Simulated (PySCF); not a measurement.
Gas-phase reaction: 2 GaH₂Cl + H₂ = Ga₂H₆ + Cl₂

Method: PySCF energies plus ideal-gas RRHO corrections (1 bar). † marks an energy on the PBE0/def2-TZVP geometry and frequencies. MP2 and CCSD(T) freeze the core. All species are closed-shell singlets. Ga: all electrons, no relativistic terms. GaH₂Cl, Ga₂H₆: computed as isolated molecules; such fragments, hydroxides, amides, oligomers or adducts are transient or little studied in the gas. MP2 isn't extrapolated to the basis-set limit. CCSD(T) isn't extrapolated to the basis-set limit.

MP2/def2-TZVPP† gives ΔH°(298 K) = 325 kJ.

Q: What do CCSD(T)/def2-SVP†, PBE/def2-TZVP†, M06-2X/def2-TZVP† give?

A: CCSD(T)/def2-SVP†: 332 kJ; PBE/def2-TZVP†: 285 kJ; M06-2X/def2-TZVP†: 325 kJ. For scale, ΔH°(298 K) is 325 kJ at this level, 307 kJ at ωB97M-V/def2-TZVP†, and runs from 240 to 389 kJ over the 19 levels computed.
